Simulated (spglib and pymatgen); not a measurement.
```cif
data_Na6O72P18Sn12
_chemical_formula_sum 'Na6 Sn12 P18 O72'
_space_group_name_H-M_alt 'R-3 :H'
_space_group_IT_number 148
_space_group_name_Hall '-R 3'
_cell_length_a 8.58684
_cell_length_b 8.58684
_cell_length_c 22.36918
_cell_angle_alpha 90.000
_cell_angle_beta 90.000
_cell_angle_gamma 120.000
loop_
_atom_site_label
_atom_site_type_symbol
_atom_site_symmetry_multiplicity
_atom_site_Wyckoff_symbol
_atom_site_fract_x
_atom_site_fract_y
_atom_site_fract_z
_atom_site_occupancy
Na1 Na 3 a 0.00000 0.00000 0.00000 1
Na2 Na 3 b 0.00000 0.00000 0.50000 1
Sn1 Sn 6 c 0.00000 0.00000 0.14633 1
Sn2 Sn 6 c 0.00000 0.00000 0.35507 1
P1 P 18 f 0.00097 0.29273 0.24993 1
O1 O 18 f 0.18547 0.17583 0.41423 1
O2 O 18 f 0.20377 0.14983 0.08783 1
O3 O 18 f 0.04450 0.21620 0.19500 1
O4 O 18 f 0.20007 0.00343 0.30743 1
```

**Question.** Compute the powder pattern for Cu Kα radiation (λ = 1.54184 Å).

**Answer.** Simulated powder pattern, Cu Kα, λ = 1.54184 Å (kinematic, ideal powder, no thermal factors, no anomalous dispersion; the 30 strongest lines at most, above 1 %, up to 2θ = 90°):

```tsv
2θ (°)	d (Å)	I/Imax (%)	hkl
14.30	6.193	22	(0 1 -1 2)
19.86	4.470	83	(1 0 -1 4)
20.69	4.293	100	(1 1 -2 0)
23.92	3.721	52	(2 -1 -1 3)+(1 1 -2 3)
28.83	3.096	49	(0 2 -2 4)
31.79	2.815	73	(1 1 -2 6)+(2 -1 -1 6)
32.10	2.789	7.1	(2 1 -3 1)+(3 -1 -2 1)
35.75	2.511	26	(2 1 -3 4)+(3 -1 -2 4)
36.24	2.479	38	(3 0 -3 0)
40.36	2.235	7.1	(2 0 -2 8)
42.09	2.147	7.8	(2 2 -4 0)
43.86	2.064	12	(0 3 -3 6)+(3 0 -3 6)
45.77	1.982	18	(1 2 -3 8)+(3 -2 -1 8)
46.96	1.935	14	(1 3 -4 4)+(4 -3 -1 4)
47.43	1.917	9.5	(0 2 -2 10)
48.96	1.860	25	(2 2 -4 6)+(4 -2 -2 6)
52.27	1.750	22	(2 1 -3 10)+(3 -1 -2 10)
55.35	1.660	9.2	(3 1 -4 8)+(4 -1 -3 8)
56.39	1.632	12	(5 -2 -3 4)+(3 2 -5 4)
56.73	1.623	24	(1 4 -5 0)+(4 1 -5 0)
61.12	1.516	13	(4 -3 -1 10)+(1 3 -4 10)
62.41	1.488	18	(4 1 -5 6)+(5 -4 -1 6)
63.36	1.468	8.6	(2 0 -2 14)
65.19	1.431	7.0	(3 3 -6 0)
67.42	1.389	9.6	(3 -2 -1 14)+(1 2 -3 14)
72.80	1.299	7.9	(5 1 -6 4)+(6 -1 -5 4)
75.23	1.263	6.8	(4 -1 -3 14)+(3 1 -4 14)
76.93	1.239	6.8	(6 0 -6 0)
82.76	1.166	7.2	(5 -3 -2 14)+(2 3 -5 14)
85.63	1.134	7.0	(5 2 -7 6)+(7 -5 -2 6)
```

Coordinates from mp-6525 of the Materials Project (computed, not measured). Analysis: spglib and pymatgen, 0.01 Å.
